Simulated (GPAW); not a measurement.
# CaMg2Te3 (ordered alloy, started on the rocksalt lattice) (P-3m1): G0W0 with GPAW, start to end

Wanted: ground state, empty states, screening and self-energy for CaMg2Te3 (ordered alloy, started on the rocksalt lattice) (P-3m1).

Calculated with GPAW 26.7.0; PBE and many-body steps on it, plane waves.

The structure was built from a prototype and need not be the compound's stable phase.

## (1) The structure

Symmetry: P-3m1, No. 164, trigonal system. Conventional cell: a = 4.277 Å, b = 4.277 Å, c = 10.476 Å, α = 90.00°, β = 90.00°, γ = 120.00°. Nearest to Mg lie 6 Te at 3.02 Å. Te has 6 Mg at 3.02 Å nearest. Nearest to Te lie 3 Ca at 3.02 Å and 3 Mg at 3.02 Å. Nearest to Ca lie 6 Te at 3.02 Å. Farther neighbours and most contacts between anions are not listed.

The start is a generated structure, not a measured one. The structure type comes from a generator and need not be one that this composition takes. Spin-orbit coupling is left out unless a step names it.

## (2) Relaxation

This step: GPAW 26.7.0; DFT, PBE, plane waves, PAW.

A relaxation at this level of theory: leftover forces would pass straight into the levels.

The input, run.py:

```python
import json
import numpy as np
from gpaw.mpi import world
from ase import Atoms
from ase.constraints import FixSymmetry
from ase.filters import FrechetCellFilter
from ase.optimize import BFGS
from gpaw import GPAW, PW, FermiDirac

atoms = Atoms(['Mg', 'Te', 'Mg', 'Te', 'Ca', 'Te'],
    cell=[[4.2767307764, 0.0000000000, 0.0000000000],
      [-2.1383653882, 3.7037574975, 0.0000000000],
      [0.0000000000, 0.0000000000, 10.4758081695]],
    scaled_positions=[[0.6666666667, 0.3333333333, 0.6666666667],
      [0.0000000000, 0.0000000000, 0.5000000000],
      [0.3333333333, 0.6666666667, 0.3333333333],
      [0.6666666667, 0.3333333333, 0.1666666667],
      [0.0000000000, 0.0000000000, 0.0000000000],
      [0.3333333333, 0.6666666667, 0.8333333333]],
    pbc=(True, True, True))
atoms.set_constraint(FixSymmetry(atoms))
atoms.calc = GPAW(mode=PW(550),
    xc='PBE',
    kpts={'size': (6, 6, 2), 'gamma': True},
    occupations=FermiDirac(0.02),
    convergence={'density': 1e-5},
    txt='relax.txt')
steps = []
opt = BFGS(FrechetCellFilter(atoms, mask=[1, 1, 1, 1, 1, 1]), logfile='bfgs.log')
opt.attach(lambda: steps.append([atoms.get_potential_energy(), atoms.cell[:], atoms.positions.copy(), atoms.get_forces()]))
converged = opt.run(fmax=0.03, steps=50)
res = {'converged': bool(converged), 'steps': steps, 'cell': atoms.cell[:], 'frac': atoms.get_scaled_positions()}

if world.rank == 0:
    with open('result.json', 'w') as f:
        json.dump(res, f, default=lambda x: x.tolist())
```

Command:

```sh
mpirun -n 4 gpaw python run.py
```

Numbers of over 12 decimals in the logs are rounded to 6 here.

What it wrote:

```text
Step     Time          Energy          fmax
BFGS:    0       -21.147293        1.041407
BFGS:    1       -21.181001        0.936620
BFGS:    2       -21.334695        0.290521
[...]
BFGS:    6       -21.356734        0.054454
BFGS:    7       -21.357349        0.029779
```

Elapsed: 1.9 min, on 4 MPI ranks of Arm Neoverse V1, shared host; peak memory 1.1 GiB.

Step by step:

```tsv
step	energy less that of the first step (eV)	largest force (eV/Å)
1	0.0000	1.0414
2	-0.0337	0.9360
3	-0.1874	0.2886
4	-0.1916	0.2913
5	-0.1988	0.2459
6	-0.2057	0.1457
7	-0.2094	0.0539
8	-0.2101	0.0071
```

The atoms that moved most (Å):

```tsv
atom	dx	dy	dz	length
Te6	0.000	0.000	-0.184	0.184
Te4	0.000	0.000	0.184	0.184
Mg3	0.000	0.000	0.060	0.060
Mg1	0.000	0.000	-0.060	0.060
```

Final coordinates:

```cif
data_structure
_symmetry_space_group_name_H-M 'P 1'
_symmetry_Int_Tables_number 1
_cell_length_a 4.3269
_cell_length_b 4.3269
_cell_length_c 10.5901
_cell_angle_alpha 90.000
_cell_angle_beta 90.000
_cell_angle_gamma 120.000
_cell_volume 171.71
loop_
_atom_site_label
_atom_site_type_symbol
_atom_site_fract_x
_atom_site_fract_y
_atom_site_fract_z
_atom_site_occupancy
Mg1 Mg 0.66667 0.33333 0.66097 1
Te2 Te 0.00000 0.00000 0.50000 1
Mg3 Mg 0.33333 0.66667 0.33903 1
Te4 Te 0.66667 0.33333 0.18403 1
Ca5 Ca 0.00000 0.00000 0.00000 1
Te6 Te 0.33333 0.66667 0.81597 1
```

## (3) Ground state

The ground-state density comes first.

The input, run.py:

```python
import json
import numpy as np
from gpaw.mpi import world
from ase import Atoms
from gpaw import GPAW, PW, FermiDirac

atoms = Atoms(['Mg', 'Te', 'Mg', 'Te', 'Ca', 'Te'],
    cell=[[4.3269167734, 0.0000000000, 0.0000000000],
      [-2.1634583867, 3.7472198458, 0.0000000000],
      [0.0000000000, 0.0000000000, 10.5900990619]],
    scaled_positions=[[0.6666666667, 0.3333333333, 0.6609705606],
      [0.0000000000, 1.0000000000, 0.5000000000],
      [0.3333333333, 0.6666666667, 0.3390294394],
      [0.6666666667, 0.3333333333, 0.1840341939],
      [0.0000000000, 1.0000000000, 0.0000000000],
      [0.3333333333, 0.6666666667, 0.8159658061]],
    pbc=(True, True, True))
calc = GPAW(mode=PW(450),
    xc='PBE',
    kpts={'size': (6, 6, 2), 'gamma': True},
    occupations=FermiDirac(0.001),
    nbands=-9,
    convergence={'density': 1e-6, 'bands': -3},
    maxiter=100,
    txt='gs.txt')
atoms.calc = calc
res = {'energy': atoms.get_potential_energy()}
kpts = calc.get_ibz_k_points()
res['kpts'] = kpts
res['eigenvalues'] = [calc.get_eigenvalues(kpt=k) for k in range(len(kpts))]
res['n_electrons'] = calc.get_number_of_electrons()
calc.write('gs.gpw')

if world.rank == 0:
    with open('result.json', 'w') as f:
        json.dump(res, f, default=lambda x: x.tolist())
```

Command:

```sh
mpirun -n 4 gpaw python run.py
```

What it wrote:

```text
__  _  _
 | _ |_)|_||  |
 |__||  | ||/\| - 26.7.0

Input parameters:
  mode=PW(ecut=450.000000),
  convergence={'density': 1e-06, 'bands': -3},
  kpts=MonkhorstPack(size=(6, 6, 2), gamma=True),
  maxiter=100,
  nbands=-9,
  occupations=Occupations(name='fermi-dirac', width=0.001, fixmagmom=False),
  xc=XC(name='PBE')
  [... matrices ...]
Diagonalizing LCAO Hamiltonian
Converting LCAO to pw mode

             Te

                 Mg
         Te

             Mg

                 Te
         Ca

Atoms  # Å, Bohr magnetons
|   | symbol |         x |        y |        z |    initial magnetic moments |
| 0 |     Mg |  2.163458 | 1.249073 | 6.999744 | ( 0.0000,  0.0000,  0.0000) |
| 1 |     Te | -2.163458 | 3.747220 | 5.295050 | ( 0.0000,  0.0000,  0.0000) |
| 2 |     Mg | -0.000000 | 2.498147 | 3.590355 | ( 0.0000,  0.0000,  0.0000) |
| 3 |     Te |  2.163458 | 1.249073 | 1.948940 | ( 0.0000,  0.0000,  0.0000) |
| 4 |     Ca | -2.163458 | 3.747220 | 0.000000 | ( 0.0000,  0.0000,  0.0000) |
| 5 |     Te | -0.000000 | 2.498147 | 8.641159 | ( 0.0000,  0.0000,  0.0000) |

Unit cell  # Å
| periodic |         x |        y |         z |   lengths |     angles |
|      yes |  4.326917 | 0.000000 |  0.000000 |  4.326917 |  90.000000 |
|      yes | -2.163458 | 3.747220 |  0.000000 |  4.326917 |  90.000000 |
|      yes |  0.000000 | 0.000000 | 10.590099 | 10.590099 | 120.000000 |

Number of symmetries: 12
Symmetry operations  # r_c * U_cc + t_c -> r_c
|    | kind |            matrix            |
|  0 |  σ   |  1, 1, 0,  0,-1, 0,  0, 0, 1 |
|  1 |  S6  |  1, 1, 0, -1, 0, 0,  0, 0,-1 |
|  2 |  E   |  1, 0, 0,  0, 1, 0,  0, 0, 1 |
|  3 |  C2  |  1, 0, 0, -1,-1, 0,  0, 0,-1 |
|  4 |  C2  |  0, 1, 0,  1, 0, 0,  0, 0,-1 |
|  5 |  C3  |  0, 1, 0, -1,-1, 0,  0, 0, 1 |
|  6 |  S6  |  0,-1, 0,  1, 1, 0,  0, 0,-1 |
|  7 |  σ   |  0,-1, 0, -1, 0, 0,  0, 0, 1 |
|  8 |  σ   | -1, 0, 0,  1, 1, 0,  0, 0, 1 |
|  9 |  i   | -1, 0, 0,  0,-1, 0,  0, 0,-1 |
| 10 |  C3  | -1,-1, 0,  1, 0, 0,  0, 0, 1 |
| 11 |  C2  | -1,-1, 0,  0, 1, 0,  0, 0,-1 |

BZ-sampling:
  Number of BZ points: 72
  Number of IBZ points: 14

  Monkhorst-Pack size: [6, 6, 2]
  Monkhorst-Pack shift: [0.083333, 0.083333, 0.25]

K-points  # in reciprocal-cell coordinates
|     |                                coordinates |     weight |
|   0 | (  0.00000000,   0.00000000,   0.00000000) | 0.01388889 |
|   1 | (  0.00000000,   0.00000000,   0.50000000) | 0.01388889 |
|   2 | (  0.16666667,   0.00000000,   0.00000000) | 0.08333333 |
|   3 | (  0.16666667,   0.00000000,   0.50000000) | 0.08333333 |
|   4 | (  0.33333333,  -0.16666667,   0.00000000) | 0.08333333 |
|   5 | (  0.33333333,  -0.16666667,   0.50000000) | 0.08333333 |
|   6 | (  0.33333333,   0.00000000,   0.00000000) | 0.08333333 |
|   7 | (  0.33333333,   0.00000000,   0.50000000) | 0.08333333 |
|   8 | (  0.33333333,   0.33333333,   0.00000000) | 0.02777778 |
|   9 | (  0.33333333,   0.33333333,   0.50000000) | 0.02777778 |
| ... |                                            |            |
|  13 | (  0.50000000,   0.50000000,   0.50000000) | 0.04166667 |

Plane wave coefficients: 3751
Cutoff: 450.000000 eV

Spin-components: 1 (collinear spins)
Bands:           33
Projectors:      30
Spin-degeneracy: 2
Datatype:        complex128

  Storage: CPU
  Wave functions: 27_461_280 bytes (6_865_320 per core)
  Projectors: 24_964_800 bytes (6_241_200 per core)
  [... matrices ...]
Parallelization:
  kpt:    4
  domain: 1
  band:   1

Density:
  Valence electrons: 48.0
  Components: 1
  Grid points: [24 24 54]
  Charge: 0.0  # |e|

Potential:
  Grid points: [24 24 54]

species:
  Mg:
    name:    Magnesium
    Z:       12.0
    valence: 10
    core:    2
    charge:  0.0  # [|e|]
    compensation charges:
      type: gauss
      rc: 0.33  # [Å]
      lmax: 2
    cutoffs:
      filter: 1.86  # [Å]
      core: 0.54  # [Å]
    projectors
    | kind |    occ | energy [eV] | rcut [Å] |
    |   2s |  2.000 |     -79.840 |    1.090 |
    |   3s |  2.000 |      -4.705 |    1.090 |
    |   2p |  6.000 |     -46.613 |    1.085 |
    |   3p |  0.000 |      -1.330 |    1.085 |
    |    d |        |       0.000 |    1.037 |

    Using partial waves for Mg as LCAO basis

  Te:
    name:    Tellurium
    Z:       52.0
    valence: 6
    core:    46
    charge:  0.0  # [|e|]
    compensation charges:
      type: gauss
      rc: 0.36  # [Å]
      lmax: 2
    cutoffs:
      filter: 2.09  # [Å]
      core: 3.17  # [Å]
    projectors
    | kind |    occ | energy [eV] | rcut [Å] |
    |   5s |  2.000 |     -15.089 |    1.180 |
    |   5p |  4.000 |      -5.955 |    1.196 |
    |    s |        |      12.123 |    1.180 |
    |    p |        |      21.256 |    1.196 |
    |    d |        |       0.000 |    1.238 |

    Using partial waves for Te as LCAO basis

  Ca:
    name:    Calcium
    Z:       20.0
    valence: 10
    core:    10
    charge:  0.0  # [|e|]
    compensation charges:
      type: gauss
      rc: 0.37  # [Å]
      lmax: 2
    cutoffs:
      filter: 2.10  # [Å]
      core: 1.17  # [Å]
    projectors
    | kind |    occ | energy [eV] | rcut [Å] |
    |   3s |  2.000 |     -47.086 |    1.175 |
    |   4s |  2.000 |      -3.766 |    1.175 |
    |   3p |  6.000 |     -28.008 |    1.154 |
    |    p |        |      -0.797 |    1.154 |
    |    d |        |       0.000 |    0.937 |

    Using partial waves for Ca as LCAO basis

Reference energy: -583782.209311  # eV

eigensolver:
  PPCG
  Converge bands: -3
  niter=2

density mixing:
  MSR1-Mixer
  Pratt-step length: 0.05
  Maximum mixing coefficient: 0.75
  Old densities: 10
  SVD Regularization: 0.005
  Good broyden scale: 1.0
  Trust region scale: 1.0
  Backstep threshold: 4.0
  History deletion threshold: 6.0
  Fourier metric: weight=20.0, sigma=0.015

occupation numbers:
  Fermi-Dirac:
    width: 0.0010  # eV

poisson solver:
  ecut: 3600.000000  # eV

xc functional:
  name: PBE with 2 nearest neighbor stencil

Initialization done in: 1.545 s

convergence criteria:
- Maximum integral of absolute [dens]ity change: 1e-06 electrons / valence electron
- Maximum [total energy] change in last 3 cyles: 0.0005 eV / valence electron
- Maximum integral of absolute [eigenst]ate change: 4e-08 eV^2 / valence electron
maximum number of iterations: 100

SCF iterations
|iter     |     time |      energy | eigst |  dens |
|iter:   1|  |  -21.587167 | +0.72 |       |
|iter:   2|  |  -21.625875 | +0.16 | -1.23 |
|iter:   3|  |  -21.593639 | -0.35 | -1.27 |
|iter:   4|  |  -21.323944 | -0.07 | -1.54 |
|iter:   5|  |  -21.307969 | -1.26 | -1.75 |
|iter:   6|  |  -21.298962 | -1.74 | -2.07 |
|iter:   7|  |  -21.298777c| -1.51 | -2.75 |
|iter:   8|  |  -21.298802c| -1.98 | -3.29 |
|iter:   9|  |  -21.298804c| -2.67 | -3.80 |
|iter:  10|  |  -21.298805c| -2.89 | -4.35 |
|iter:  11|  |  -21.298805c| -3.00 | -5.06 |
|iter:  12|  |  -21.298805c| -2.91 | -5.64 |
|iter:  13|  |  -21.298805c| -4.12 | -6.35c|
|iter:  14|  |  -21.298805c| -4.51 | -6.93c|
|iter:  15|  |  -21.298805c| -4.66 | -7.61c|
|iter:  16|  |  -21.298805c| -4.98 | -8.29c|
|iter:  17|  |  -21.298805c| -5.24 | -8.73c|
|iter:  18|  |  -21.298805c| -5.55 | -9.10c|
|iter:  19|  |  -21.298805c| -6.08 | -9.31c|
|iter:  20|  |  -21.298805c| -6.05 | -9.56c|
|iter:  21|  |  -21.298805c| -6.54 | -9.80c|
|iter:  22|  |  -21.298805c| -6.65 | -9.96c|
|iter:  23|  |  -21.298805c| -6.82 |-10.25c|
|iter:  24|  |  -21.298805c| -6.98 |-10.08c|
|iter:  25|  |  -21.298805c| -7.09 |-10.65c|
|iter:  26|  |  -21.298805c| -7.19 |-10.33c|
|iter:  27|  |  -21.298805c| -7.34 |-10.71c|
|iter:  28|  |  -21.298805c| -7.50c|-10.94c|

Converged in 28 steps
SCF loop duration: 28.677 s (1.024 s/step)
Energy contributions relative to reference atoms: (reference = -583782.209311)
  [... matrices ...]
Energy contributions:
  Kinetic:          31.113019
  Coulomb:         -26.862781
  Zero:             -0.006342
  External:          0.000000
  Xc:              -25.542700
  Entropy:          -0.000000
  Spinorbit:         0.000000
  ----------------------------
  Free energy:     -21.298805
  Extrapolated:    -21.298805

dipole moment: (-49.069379, 28.330007, -34.970304)  # |e|*Ang

Fermi level: 5.448
Eigenvalues  # (at kpt = [0.000, 0.000, 0.000])
| band index |      eig [eV] | occ [0-2] |
|          0 |       -71.623 |     2.000 |
|        ... |               |           |
|         16 |         1.373 |     2.000 |
|         17 |         3.820 |     2.000 |
|         18 |         3.820 |     2.000 |
|         19 |         4.113 |     2.000 |
|         20 |         4.113 |     2.000 |
|         21 |         4.528 |     2.000 |
|         22 |         4.528 |     2.000 |
|         23 |         4.637 |     2.000 |
|         24 |         6.714 |     0.000 |
[...]
|         28 |         8.018 |     0.000 |
|         29 |         8.450 |     0.000 |
|         30 |         8.483 |     0.000 |
|         31 |         8.483 |     0.000 |
|         32 |        10.331 |     0.000 |

Gap: 1.057 eV
Transition (v -> c):
  (s=0, k=0, n=23, [0.00, 0.00, 0.00]) -> (s=0, k=12, n=24, [0.50, 0.50, 0.00])
Direct/indirect transitions are different
Direct gap: 1.741 eV
Transition at: (s=0, k=12, n=23, [0.50, 0.50, 0.00])
# Writing to gs.gpw (mode='')
  [... matrices ...]
```

The job ended after 32 s (4 MPI ranks; peak memory 0.83 GiB; 2.1 min of CPU time).

Numbers from this step:

* total energy: -21.30 eV
* gap: 1.057 eV
* k of the valence top: 0, 0, 0
* k of the conduction bottom: 0.5, 0.5, 0
* least direct gap: 1.741 eV

The gap is indirect, with the least direct gap 0.68 eV higher.

## (4) Bands along the symmetry lines

Levels along a band path, at the cheap level, show where the edges lie and whether the meshes to come will hold them.

The input, run.py:

```python
import json
import numpy as np
from gpaw.mpi import world
from gpaw import GPAW

path = [[0.000000, 0.000000, 0.000000],
    [0.062500, 0.000000, 0.000000],
    [0.125000, 0.000000, 0.000000],
    [0.187500, 0.000000, 0.000000],
    [0.250000, 0.000000, 0.000000],
    [0.312500, 0.000000, 0.000000],
    [0.375000, 0.000000, 0.000000],
    [0.437500, 0.000000, 0.000000],
    [0.500000, 0.000000, 0.000000],
    [0.479167, 0.041667, 0.000000],
    [0.458333, 0.083333, 0.000000],
    [0.437500, 0.125000, 0.000000],
    [0.416667, 0.166667, 0.000000],
    [0.395833, 0.208333, 0.000000],
    [0.375000, 0.250000, 0.000000],
    [0.354167, 0.291667, 0.000000],
    [0.333333, 0.333333, 0.000000],
    [0.291667, 0.291667, 0.000000],
    [0.250000, 0.250000, 0.000000],
    [0.208333, 0.208333, 0.000000],
    [0.166667, 0.166667, 0.000000],
    [0.125000, 0.125000, 0.000000],
    [0.083333, 0.083333, 0.000000],
    [0.041667, 0.041667, 0.000000],
    [0.000000, 0.000000, 0.000000],
    [0.000000, 0.000000, 0.062500],
    [0.000000, 0.000000, 0.125000],
    [0.000000, 0.000000, 0.187500],
    [0.000000, 0.000000, 0.250000],
    [0.000000, 0.000000, 0.312500],
    [0.000000, 0.000000, 0.375000],
    [0.000000, 0.000000, 0.437500],
    [0.000000, 0.000000, 0.500000],
    [0.062500, 0.000000, 0.500000],
    [0.125000, 0.000000, 0.500000],
    [0.187500, 0.000000, 0.500000],
    [0.250000, 0.000000, 0.500000],
    [0.312500, 0.000000, 0.500000],
    [0.375000, 0.000000, 0.500000],
    [0.437500, 0.000000, 0.500000],
    [0.500000, 0.000000, 0.500000],
    [0.479167, 0.041667, 0.500000],
    [0.458333, 0.083333, 0.500000],
    [0.437500, 0.125000, 0.500000],
    [0.416667, 0.166667, 0.500000],
    [0.395833, 0.208333, 0.500000],
    [0.375000, 0.250000, 0.500000],
    [0.354167, 0.291667, 0.500000],
    [0.333333, 0.333333, 0.500000],
    [0.291667, 0.291667, 0.500000],
    [0.250000, 0.250000, 0.500000],
    [0.208333, 0.208333, 0.500000],
    [0.166667, 0.166667, 0.500000],
    [0.125000, 0.125000, 0.500000],
    [0.083333, 0.083333, 0.500000],
    [0.041667, 0.041667, 0.500000],
    [0.000000, 0.000000, 0.500000],
    [0.500000, 0.000000, 0.500000],
    [0.500000, 0.000000, 0.437500],
    [0.500000, 0.000000, 0.375000],
    [0.500000, 0.000000, 0.312500],
    [0.500000, 0.000000, 0.250000],
    [0.500000, 0.000000, 0.187500],
    [0.500000, 0.000000, 0.125000],
    [0.500000, 0.000000, 0.062500],
    [0.500000, -0.000000, 0.000000],
    [0.333333, 0.333333, 0.500000],
    [0.333333, 0.333333, 0.437500],
    [0.333333, 0.333333, 0.375000],
    [0.333333, 0.333333, 0.312500],
    [0.333333, 0.333333, 0.250000],
    [0.333333, 0.333333, 0.187500],
    [0.333333, 0.333333, 0.125000],
    [0.333333, 0.333333, 0.062500],
    [0.333333, 0.333333, 0.000000]]
calc = GPAW('gs.gpw').fixed_density(kpts=path,
    symmetry='off',
    nbands=34,
    convergence={'bands': 30},
    txt='bands.txt')
res = {}
kpts = calc.get_ibz_k_points()
res['kpts'] = kpts
res['eigenvalues'] = [calc.get_eigenvalues(kpt=k) for k in range(len(kpts))]
res['n_electrons'] = calc.get_number_of_electrons()

if world.rank == 0:
    with open('result.json', 'w') as f:
        json.dump(res, f, default=lambda x: x.tolist())
```

Command:

```sh
mpirun -n 4 gpaw python run.py
```

What it wrote:

```text
Diagonalizing LCAO Hamiltonian
Converting LCAO to pw mode
convergence criteria:
- Maximum integral of absolute [eigenst]ate change: 4e-08 eV^2 / valence electron
maximum number of iterations: 100

SCF iterations
|iter     |     time |      energy | eigst |  dens |
|iter:   1|  |             | +0.80 |       |
|iter:   2|  |             | +0.13 |       |
|iter:   3|  |             | -0.10 |       |
[...]
|iter:  48|  |             | -7.26 |       |
|iter:  49|  |             | -7.36 |       |
|iter:  50|  |             | -7.51c|       |
SCF steps: 50
  __  _  _
 | _ |_)|_||  |
 |__||  | ||/\| - 26.7.0

Input parameters:
  mode=PW(ecut=450.000000),
  convergence={'bands': 30},
  gpts=array([24, 24, 54]),
  kpts=KPoints(kpts=array([[ 0.      ,  0.      ,  0.      ],
         [ 0.0625  ,  0.      ,  0.      ],
         [ 0.125   ,  0.      ,  0.      ],
         [ 0.1875  ,  0.      ,  0.      ],
[...]
[ 0.479167,  0.041667,  0.      ],
         [ 0.458333,  0.083333,  0.      ],
[...]
[ 0.416667,  0.166667,  0.      ],
[...]
[ 0.5     ,  0.      ,  0.0625  ],
         [ 0.5     , -0.      ,  0.      ],
[...]
[ 0.333333,  0.333333,  0.125   ],
         [ 0.333333,  0.333333,  0.0625  ],
         [ 0.333333,  0.333333,  0.      ]])),
  maxiter=100,
  nbands=34,
  occupations=Occupations(name='fermi-dirac', width=0.001, fixmagmom=False),
  parallel={},
  symmetry=Symmetry(point_group=False, time_reversal=False),
  xc=XC(name='PBE')
  [... matrices ...]
timing:  # [seconds]
  Total: 0.032  # ━━━━━━━━━━━━━━━━━━━━━━━━━━━━━━━━━━━━━━━━━━━━━━━━━━━━━━━━━━━
```

Run time: 3 min. Hardware: 4 MPI ranks; peak memory 1.1 GiB; 12 min of CPU time.

Numbers from this step:

```yaml
gap: 1.057 eV
k_of_the_valence_top: 0, 0, 0
k_of_the_conduction_bottom: 0.5, 0, 0
least_direct_gap: 1.741 eV
```

The gap is 1.057 eV, as in the run before at this level.

Electronic bands along the path, in eV, zero at the top of the highest filled band:

```tsv
point	band 21	band 22	band 23	band 24	band 25	band 26	band 27	band 28
Γ	-0.52	-0.11	-0.11	0.00	2.08	2.87	3.35	3.35
halfway	-1.32	-0.97	-0.51	-0.44	2.29	2.74	3.14	3.83
M	-1.56	-1.35	-1.16	-0.68	1.06	1.97	3.27	3.66
halfway	-2.07	-1.43	-1.21	-0.88	1.65	2.86	2.87	4.12
K	-2.85	-1.36	-1.36	-0.81	2.24	2.24	3.53	4.20
halfway	-1.30	-1.26	-1.19	-0.41	2.79	3.02	3.23	3.36
Γ	-0.52	-0.11	-0.11	0.00	2.08	2.87	3.35	3.35
halfway	-0.45	-0.45	-0.16	-0.16	2.52	2.93	3.30	3.37
A	-0.32	-0.32	-0.27	-0.27	2.96	2.98	3.23	3.39
halfway	-1.02	-0.96	-0.78	-0.44	2.18	2.67	3.11	3.61
L	-1.75	-1.24	-0.79	-0.76	1.54	2.16	2.78	3.29
halfway	-2.05	-1.79	-1.39	-0.85	2.27	2.70	3.20	3.78
H	-2.33	-1.64	-1.64	-1.17	2.66	2.66	3.78	3.78
halfway	-1.36	-1.08	-0.85	-0.68	2.51	2.70	3.23	3.71
A	-0.32	-0.32	-0.27	-0.27	2.96	2.98	3.23	3.39
jump to L	-1.75	-1.24	-0.79	-0.76	1.54	2.16	2.78	3.29
halfway	-1.73	-1.30	-0.96	-0.72	1.29	2.08	2.92	3.56
M	-1.56	-1.35	-1.16	-0.68	1.06	1.97	3.27	3.66
jump to H	-2.33	-1.64	-1.64	-1.17	2.66	2.66	3.78	3.78
halfway	-2.56	-1.49	-1.49	-0.97	2.43	2.43	3.75	3.98
K	-2.85	-1.36	-1.36	-0.81	2.24	2.24	3.53	4.20
```

(Part 1 of 2 ends here.)

[Paths, hosts, dates, memory and timing lines, banners, echoed tables and standing remarks are left out of the program output.]

[Logs are printed without paths, hosts, clocks, repeated set-up lines and the standing remarks that a program may print on its own settings, such as how far it seeks lower states.]

[Runs of the session that timed out or met a known fault of the program may be left out.]

[Hosts, paths, dates, database ids (printed as entryN), source tags and the programs' standing remarks are cut or masked in the printed files.]
